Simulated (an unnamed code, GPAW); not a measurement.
# A Au chain with two B atoms in line: relaxation, then transmission at several levels, part 2 of 4

How well does a Au chain with two B atoms in line conduct once its atoms have relaxed, and how much do cheaper levels lose?

GPAW 26.7.0 and the unnamed code; unnamed-code plane waves; relaxation of the junction with the lead ends held; PAW set soft_1 (the session's first sound run).

So far. Step 2 (Relaxing the atoms): The relaxation lowered the energy of the cell by 0.742 eV.

## 3. Plane-wave reference (PBE)

Plane waves give the reference curve, free of the bias of atom-centred orbitals.

This step: unnamed-code plane waves; Landauer transmission by layers, zero bias; PAW set soft_1 (unnamed code).

Contents of input.yaml:

```yaml
crystal:
  lattice:
    - [9.0, 0.0, 0.0]
    - [0.0, 9.0, 0.0]
    - [0.0, 0.0, 34.21]
  atoms:
    - { symbol: Au, position: [0.5, 0.5, 0.0380005846] }
    - { symbol: Au, position: [0.5, 0.5, 0.1140017539] }
    - { symbol: Au, position: [0.5, 0.5, 0.1900029231] }
    - { symbol: Au, position: [0.5, 0.5, 0.2660040924] }
    - { symbol: Au, position: [0.5706552091, 0.5180260357, 0.3430953155] }
    - { symbol: Au, position: [0.4970922911, 0.4934585654, 0.4189756143] }
    - { symbol: B, position: [0.4974259722, 0.4913265693, 0.4755681301] }
    - { symbol: B, position: [0.5090031575, 0.4987734503, 0.5244342885] }
    - { symbol: Au, position: [0.5073135729, 0.4996860989, 0.5810289259] }
    - { symbol: Au, position: [0.4551571035, 0.4425614921, 0.6569279936] }
    - { symbol: Au, position: [0.5, 0.5, 0.7339959076] }
    - { symbol: Au, position: [0.5, 0.5, 0.8099970769] }
    - { symbol: Au, position: [0.5, 0.5, 0.8859982461] }
    - { symbol: Au, position: [0.5, 0.5, 0.9619994154] }
kpoints:
  mp_grid: { grid: [1, 1, 3] }
hamiltonian:
  xc: pbe
  pseudopotentials: { kind: paw, paw: { folder: soft_1 } }
scf:
  occupations: { method: fermi_dirac, width: 0.1 }
output:
  transmission:
    leads: [[0, 1]]
    e_range: [-2, 2]
    de: 0.025
    kmesh: [1, 1]
    reduced_basis: true
  write_potential: true
  write_density: true
  volumetric_format: npy
  elf: true
```

The run is started by

```console
dft run input.yaml --threads 4 --pin off --max-ram 8192MiB --backend cpu --events-out ev --progress --plain --runs-dir out
```

Numbers of over 12 decimals in the logs are rounded to 6 here.

Log:

```text
[...]
Crystal: 14 atoms, lattice volume = 2771.010 Å³
Basis set: ecut = 420 eV, 54095 PW (Γ)
Bands: 141, of which v1, the nominal top of the filled ones, is band 117 counted from 1 (116 counted from 0)
Symmetry: 1 space group operations
[...]
k-points: 2 of 3 (time reversal used)
[...]
SCF iter   1: F=—  HF=-158109.193803 eV  |F-HF|=—  |Δ(HF+E_count)|=         —  Δρ=2.29e-2  dr2=2.15e1  ethr=3.10e-3  ⟨swp⟩=8.0  Hψ=1135  notcnv=0  defer=7
[...]
SCF iter  14: F=-158105.527224 eV  HF=-158105.527224 eV  |F-HF|=2.07e-9  |Δ(HF+E_count)|=   4.80e-9  Δρ=5.72e-7  dr2=1.53e-8  ethr=4.27e-11  ⟨swp⟩=17.0  Hψ=1382  notcnv=0
SCF 1 converged in 14 iterations: F = -158105.527224 eV  dr2 = 1.53e-8
[...]
transmission: 43 of 258 steps passed
transmission: 86 of 258 steps passed
[...]
transmission: 258 of 258 steps passed
WARN: The output density's exchange-correlation potential varies sharply where the density is thin. Do not read a vacuum level from v_tot or v_xc, or from such a field of the output density. On a cell that repeats whose density bears no net charge and no dipole along the vacuum's axis use v_es (v_loc + v_h of the components); under efield.dipole_correction with no amplitude use v_es + v_field, which holds any externa [...]
SCF converged after 14 iterations
Free energy (F): -158105.527224 eV
[...]
Internal energy: -158104.996300 eV  (E = F + TS)
E sigma→0 (E₀):  -158105.261762 eV
Entropy (-TS):   -0.530924 eV (-37.923 meV/atom)
Fermi energy:    -4.107690 eV
[...]
--- Band table (eV) ---
  k-point 0: bands = [... 113 lower, -4.4168, -4.3633, -4.3120, -4.3065, -3.9523, -3.9425, -3.7489, -3.0630, ... 20 higher]
  k-point 1: bands = [... 113 lower, -4.4022, -4.3197, -4.3100, -4.2794, -4.0182, -3.9431, -3.7723, -2.9688, ... 20 higher]
--- Transmission ---
  basis      : 717 plane waves across, 43 finite elements along
  points     : 1, standing for a mesh of 1 x 1
  filling    : by the input's occupations and mesh, since the crystals that have channels conduct as metals do. If one of these is a semiconductor, that mesh has misplaced its level
  energies   : 161 from -2.000000 to 2.000000 eV about the Fermi level, 0.025000 eV apart; the leads are filled to 0.000000 eV, and channels, transmission and decay are at 0.000000 eV
  crystal 0  : Au1, at the sites [0, 1], period 2.6000 Å, over 20.80 Å; its Hamiltonian steps by up to 39.2 meV: too much for a lead, lay more layers or, if its atoms are ordered, name the step of that order
    offset         : up to 0.0000 Å between an atom of the period and one for which it stands
    filled         : 99.2 meV over the level at which it is neutral
    channels       : 1.000000e0 a spin
    conductance    : 9.7943e13 S/m² at 300 K; may be off by some 0.0 % by where its bands' edges are placed, 68.1 % from the distance to neutral
  junction   : crystal 0 to crystal 0, 0.70 to 32.31 Å
    transmission   : 3.934216e-1 a spin
    error estimate : 1.573501e-5 a spin from the reduction of the transverse basis, at the most 7.151037e-4 at -0.925000 eV
    conductance    : 3.9845e13 S/m² at 300 K (3.9872e13 on every other energy)
    error estimate : 0.1 % from the energy spacing and 0.0 % from band edges of the leads and from resonances (wavevectors taken as independent; lower de), 0.0 % from the reduction of the transverse basis, 28.0 % from the steps of its leads' Hamiltonians or their offsets (lay more layers), 13.1 % from the distance to neutral
    resistance     : 1.4887e-2 Ω µm² beyond half of each lead's own
```

Run time: 2.2 min. Hardware: 4 threads of Arm Neoverse V1, shared host; peak memory 3.4 GiB.

In the SCF lines HF is the Harris–Foulkes energy and dr2 the Hartree energy of the density residual, in eV; the loop may stop once dr2 is under the threshold and the program's other checks hold. Hψ counts applications of the Hamiltonian.

This step gave:

* free energy: -158105.5272 eV
* lead level: 0 eV from the Fermi level
* transmission at the Fermi level (one spin): 0.3934
* open channels of the lead at the Fermi level (one spin): 1
* step of the potential along the lead: 39.2 meV
* offset of the lead: 0 Å
* filling of the lead less its bulk value, in size: 99.2 meV
* conductance: 0.4165 G₀

One spin. The transmission, zone mean by energy, zero at the Fermi level:

```
energy (eV)  transmission, zone mean
     -2.000                    0.243
     -1.900                    0.227
     -1.800                    0.818
     -1.775                     1.01
     -1.700                    0.578
     -1.600                    0.274
     -1.500                    0.249
     -1.400                    0.107
     -1.300                    0.102
     -1.250                    0.230
     -1.200                    0.130
     -1.100                   0.0594
     -1.000                    0.204
     -0.925                    0.461
     -0.900                    0.400
     -0.800                    0.344
     -0.700                    0.247
     -0.600                    0.226
     -0.500                    0.240
     -0.400                    0.281
     -0.300                    0.366
     -0.225                    0.432
     -0.200                    0.414
     -0.100                    0.342
      0.000                    0.393
      0.100                    0.696
      0.150                    0.984
      0.200                    0.151
      0.300                   9.5e-4
      0.400                   0.0164
      0.500                   0.0269
      0.600                   0.0329
      0.700                   0.0366
      0.800                   0.0393
      0.900                   0.0417
      1.000                   0.0440
      1.100                   0.0464
      1.200                   0.0490
      1.300                   0.0520
      1.400                   0.0554
      1.500                   0.0593
      1.600                   0.0637
      1.700                   0.0686
      1.800                   0.0741
      1.900                   0.0803
      2.000                   0.0871
```

One spin. The open channels, zone mean by energy, zero at the Fermi level:

```
energy (eV)  open channels, zone mean
     -2.000                         3
     -1.900                         3
     -1.800                         3
     -1.700                         3
     -1.600                         3
     -1.500                         3
     -1.400                         5
     -1.300                         5
     -1.200                         5
     -1.100                         5
     -1.000                         6
     -0.900                         4
     -0.800                         4
     -0.700                         4
     -0.600                         4
     -0.500                         4
     -0.400                         4
     -0.300                         4
     -0.200                         3
     -0.100                         1
      0.000                         1
      0.100                         1
      0.200                         1
      0.300                         1
      0.400                         1
      0.500                         1
      0.600                         1
      0.700                         1
      0.800                         1
      0.900                         1
      1.000                         1
      1.100                         1
      1.200                         1
      1.300                         1
      1.400                         1
      1.500                         1
      1.600                         1
      1.700                         1
      1.800                         1
      1.900                         1
      2.000                         1
```

Crystal 0, spin -, k parallel (0, 0); distinct values, listed up to 1.5 1/Å. The Im kz of the slowest decaying states by energy, zero at the Fermi level:

```
energy (eV)  decay 1 (Å⁻¹)  decay 2 (Å⁻¹)  decay 3 (Å⁻¹)  decay 4 (Å⁻¹)
     -2.000          0.627          0.714          0.715           1.45
     -1.800          0.557          0.590          0.590           1.44
     -1.600          0.402          0.403          0.474           1.42
     -1.400          0.370           1.40           1.40           1.40
     -1.200          0.217           1.38           1.38           1.38
     -1.000           1.36           1.36           1.36           1.47
     -0.800          0.332          0.332           1.34           1.35
     -0.600          0.522          0.522           1.32           1.33
     -0.400          0.637          0.637           1.30           1.31
     -0.200         0.0958          0.721          0.721           1.28
      0.000          0.122          0.123          0.248          0.787
      0.200          0.197          0.197          0.338          0.840
      0.400          0.245          0.245          0.406          0.885
      0.600          0.279          0.280          0.462          0.923
      0.800          0.306          0.306          0.509          0.956
      1.000          0.327          0.327          0.548          0.986
      1.200          0.343          0.343          0.582           1.01
      1.400          0.355          0.355          0.612           1.03
      1.600          0.363          0.363          0.639           1.06
      1.800          0.368          0.368          0.662           1.05
      2.000          0.370          0.370          0.683           1.03
```

Crystal 0, spin -, k parallel (0, 0). Table of Re kz of states that move upwards by energy, zero at the Fermi level:

```
energy (eV)  channel 1 (Å⁻¹)  channel 2 (Å⁻¹)  channel 3 (Å⁻¹)  channel 4 (Å⁻¹)  channel 5 (Å⁻¹)  channel 6 (Å⁻¹)
     -2.000           -0.693           -0.693            0.644                -                -                -
     -1.800           -0.629           -0.629            0.672                -                -                -
     -1.600           -0.569           -0.568            0.701                -                -                -
     -1.400           -0.511           -0.511            0.244            0.245            0.732                -
     -1.200           -0.454           -0.454            0.588            0.588            0.767                -
     -1.000           -0.397           -0.397            0.210            0.806            0.898            0.898
     -0.800           -0.339           -0.338            0.369            0.853                -                -
     -0.600           -0.277           -0.276            0.475            0.915                -                -
     -0.400           -0.206           -0.206            0.556             1.01                -                -
     -0.200           -0.110           -0.109            0.620                -                -                -
      0.000            0.671                -                -                -                -                -
      0.200            0.713                -                -                -                -                -
      0.400            0.748                -                -                -                -                -
      0.600            0.778                -                -                -                -                -
      0.800            0.804                -                -                -                -                -
      1.000            0.829                -                -                -                -                -
      1.200            0.851                -                -                -                -                -
      1.400            0.873                -                -                -                -                -
      1.600            0.893                -                -                -                -                -
      1.800            0.913                -                -                -                -                -
      2.000            0.932                -                -                -                -                -
```

The electrostatic potential energy of an electron (with the applied field's), less the Fermi level, planar mean oscillates, so the rows of the table below give means over windows of 2.57 Å about each position, cut where the curve ends. Its maxima inside the range that stand out by 2 % of the span (Å: eV): 2.6: 6.08, 5.3: 6.04, 7.8: 6.00, 10.4: 5.82, 13.0: 5.46, 15.4: 5.04, 17.1: 4.83, 18.8: 5.04, 21.2: 5.46, 23.8: 5.82, 26.4: 6.00, 28.9: 6.04, 31.6: 6.08. Its minima: 1.3: 4.50, 3.8: 4.47, 6.6: 4.49, 9.1: 4.33, 11.8: 4.14, 14.4: 3.70, 16.2: 4.17, 18.0: 4.17, 19.8: 3.70, 22.4: 4.15, 25.1: 4.33, 27.7: 4.49, 30.4: 4.47, 32.9: 4.50.

The electrostatic potential energy of an electron (with the applied field's), less the Fermi level, planar mean by z; means over each step:

z (Å), electrostatic potential energy of an electron (with the applied field's), less the Fermi level, planar mean (eV) and a bar from the least value:
```
     1.28       5.29 ##############################
     3.85       5.26 #############################
     6.42       5.26 #############################
     8.99       5.13 #########################
    11.56       4.92 ##################
    14.13       4.50 #####
    16.70       4.52 ######
    19.27       4.33 
    21.84       4.80 ###############
    24.41       5.09 ########################
    26.98       5.25 ############################
    29.55       5.27 #############################
    32.12       5.30 ##############################
```

The valence density, planar mean oscillates, so the rows of the table below give means over windows of 2.57 Å about each position, cut where the curve ends. Its maxima inside the range that stand out by 2 % of the span (Å: e/Å³): 1.3: 0.213, 3.8: 0.211, 6.6: 0.211, 9.1: 0.213, 11.7: 0.213, 14.4: 0.212, 19.8: 0.212, 22.5: 0.213, 25.1: 0.213, 27.7: 0.211, 30.4: 0.211, 32.9: 0.213. Its minima: 2.6: 0.0153, 5.1: 0.0152, 7.8: 0.0154, 10.4: 0.0140, 13.1: 0.0151, 18.0: 0.0184, 21.1: 0.0151, 23.8: 0.0140, 26.4: 0.0154, 29.1: 0.0152, 31.6: 0.0153.

Valence density, planar mean against z; means over each step:

```
z (Å)  valence density, planar mean (e/Å³)
 1.28                               0.0911
 3.85                               0.0910
 6.42                               0.0913
 8.99                               0.0910
11.56                               0.0914
14.13                               0.0917
16.70                               0.0217
19.27                               0.0916
21.84                               0.0908
24.41                               0.0893
26.98                               0.0904
29.55                               0.0901
32.12                               0.0901
```

Valence density in the ca plane at fractional y = 0.499, with atoms of Au and B within 0.2 Å of it. It is the smooth field of the valence electrons, not physical close to the nuclei.

Ten steps, logarithmic in the rise over the least value, from '0' (0 e/Å³) to '9' (13 e/Å³), each cell a mean:
```
00000000000000000000000000000000000000000000
00000000000000000000000000000000000000000000
00000000000000000000000000000000000000000000
00000000000000000000000000000000000000000000
00000000000000000000000000000000000000000000
00000000000000000000000000000000000000000000
00000000000111100000000000000000000000000000
00000000012344210000000000000000001100000000
11112221124687531122211111111111123321000000
32235653225899742245542222222222356642111121
53357885335899743478864333333334478874223443
63369997324687533589975433444344589985235675
63368986322454322589975433444334579974236886
42246764211122111367753332322222356653236786
21123432100000000134432111111111123321124664
10001110000000000011111000000000011110012332
00000000000000000000000000000000000000000111
00000000000000000000000000000000000000000000
00000000000000000000000000000000000000000000
00000000000000000000000000000000000000000000
00000000000000000000000000000000000000000000
00000000000000000000000000000000000000000000
00000000000000000000000000000000000000000000
00000000000000000000000000000000000000000000
```
Columns run along c (16.0 Å, from fractional 0.21 to 0.68 of the cell), rows up along a (9.0 Å). Atoms in or near the plane, at fractional coordinates: Au at (0.27, 0.50), Au at (0.34, 0.57), Au at (0.42, 0.50), B at (0.48, 0.50), B at (0.52, 0.51), Au at (0.58, 0.51).

Electrostatic potential energy in the ca plane at fractional y = 0.499, with atoms of Au and B within 0.2 Å of it. With pseudopotentials it is smooth inside the atoms' cores, unlike the true potential.

Ten even steps from '0' (-48 eV) to '9' (2 eV), each cell a mean:
```
99999999999999999999999999999999999999999999
99999999999999999999999999999999999999999999
99999999999999999999999999999999999999999999
99999999999999999999999999999999999999999999
99999999999999999999999999999999999999999999
99999999999999999999999999999999999999999999
99999999999999999999999999999999999999999999
99999999998766899999999999999999999999999999
99999889986201489988899999999899988889999999
89985457884000168864478877887678853358999999
48841004784000168610026632574126510015898768
27720002786201478400005400362005400004885224
37730002798756888400015510364126510015873002
68863126899999998731147755787668752247873102
89987778999999999876689988898889987789986436
99999999999999999999999999999999999999998888
99999999999999999999999999999999999999999999
99999999999999999999999999999999999999999999
99999999999999999999999999999999999999999999
99999999999999999999999999999999999999999999
99999999999999999999999999999999999999999999
99999999999999999999999999999999999999999999
99999999999999999999999999999999999999999999
99999999999999999999999999999999999999999999
```
Columns run along c (16.0 Å, from fractional 0.21 to 0.68 of the cell; values clipped at the 3rd and 97th percentile), rows up along a (9.0 Å). Atoms in or near the plane, at fractional coordinates: Au at (0.27, 0.50), Au at (0.34, 0.57), Au at (0.42, 0.50), B at (0.48, 0.50), B at (0.52, 0.51), Au at (0.58, 0.51).

ELF in the ca plane at fractional y = 0.499, with atoms of Au and B within 0.2 Å of it. It is the smooth field of the valence electrons, not physical close to the nuclei.

Ten even steps from '0' (0.00) to '9' (0.97), each cell a mean:
```
00000000000000000000000000000000000000000000
00000000000000000000000000000000000000000000
00000000000000000000000000000000000000000000
00000000000010000000000000000000000000000000
00000000001111100000000000000000000000000000
00000000001222210000000000000000011100000000
10001110012233211011111100001111122210000000
11112221112344321122322211122233333321001111
21123332113455422223334443455565434431112222
32234443223566432234434655787577444542123333
32245554224576432245544743897257445642233443
42246764223455432357744731897147457753234454
42245664223344332356644741898257446652234554
32234553212333321245544764787467445542234554
22123432111222211234434665665455434432234444
21112322100111100123333443332223333321123333
10011211100000000122222221110011122110122332
00000110000000000011111100000000011000012222
00000000000000000000000000000000000000001111
00000000000000000000000000000000000000000000
00000000000000000000000000000000000000000000
00000000000000000000000000000000000000000000
00000000000000000000000000000000000000000000
00000000000000000000000000000000000000000000
```
Columns run along c (16.0 Å, from fractional 0.21 to 0.68 of the cell), rows up along a (9.0 Å). Atoms in or near the plane, at fractional coordinates: Au at (0.27, 0.50), Au at (0.34, 0.57), Au at (0.42, 0.50), B at (0.48, 0.50), B at (0.52, 0.51), Au at (0.58, 0.51).

The largest of the program's own error estimates on the conductance is 28 %. T at the Fermi level is 0.393; the potential still steps by 39.2 meV from one lead period to the next, more than the program accepts for a lead, so the cell is too short for a firm reference, and the program's own error estimates apply.

(Continued in part 3 of 4.)

[Logs are printed without paths, hosts, clocks, repeated set-up lines and the standing remarks that a program may print on its own settings, such as how far it seeks lower states.]

[Hosts, paths, dates, database ids (printed as entryN), source tags and the programs' standing remarks are cut or masked in the printed files.]
